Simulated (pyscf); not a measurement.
Structures and frequencies: ωB97X-D3(BJ)/def2-SVP in PySCF.

Task: Estimate by transition-state theory the rate constant of `[CH3][N][CH3]` [doublet] + `[H][H]` → `[CH3][NH][CH3]` + `[H]` [doublet] (doublet surface; H–H broken, H–N formed) at 600 K, with ωB97M-D3(BJ)/def2-TZVP energies (ideal gas, 1 atm, RRHO with modes under 100 cm⁻¹ raised to 100, one conformer, R ln 2 for chiral ones without a mode under 150 cm⁻¹; no tunnelling).

Result: The electronic barrier is 15.1 kcal/mol and the thermal terms add +17.7, so ΔG‡ = 32.8 kcal/mol. With k_BT/h = 1.25e+13 s⁻¹ and RT = 1.192 kcal/mol, and a volume of 8.18e-20 cm³ per molecule at 1 atm, k = 1.2e-18 cm³ molecule⁻¹ s⁻¹. Wigner's tunnelling factor for 1591i cm⁻¹ would be 1.61, likely too low at so high a frequency. A shift of 1 kcal/mol in the barrier changes k by a factor 2.3. H₃C–N•–CH₃ lies 10.2 kcal/mol over its isomer H₃C–CH•–NH₂ (electronic energy, ωB97M-D3(BJ)/def2-TZVP). H₃C–NH–CH₃ lies 7.8 kcal/mol over its isomer H₃C–CH₂–NH₂ (electronic energy, ωB97M-D3(BJ)/def2-TZVP). This is the saddle that the search found; another between the same sides may lie lower. The angle at the transferred H is 158°.
